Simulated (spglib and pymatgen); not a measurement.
Zr2Au: tetragonal, a = 3.3004 Å, b = 3.3004 Å, c = 11.6509 Å, α = 90.00°, β = 90.00°, γ = 90.00°.

Question: Compute d for (230) and (2 3 -1) and their interplanar angle.

Answer: d(230) = 0.915 Å, d(2 3 -1) = 0.913 Å, angle between normals 4.5°; both lie in the zone [-3 2 0].

Question: Give the spacings of the planes (313) and (1 3 -1) and the angle between them.

Answer: d(313) = 1.008 Å, d(1 3 -1) = 1.040 Å, angle between normals 56.4°; both lie in the zone [-5 3 4].

Question: Compute d for (-1 2 1) and (-1 1 1) and their interplanar angle.

Answer: d(-1 2 1) = 1.464 Å, d(-1 1 1) = 2.288 Å, angle between normals 18.6°; both lie in the zone [101].

Structure: Materials Project mp-2348, relaxed with DFT. (spglib and pymatgen; tolerance 0.01 Å.)
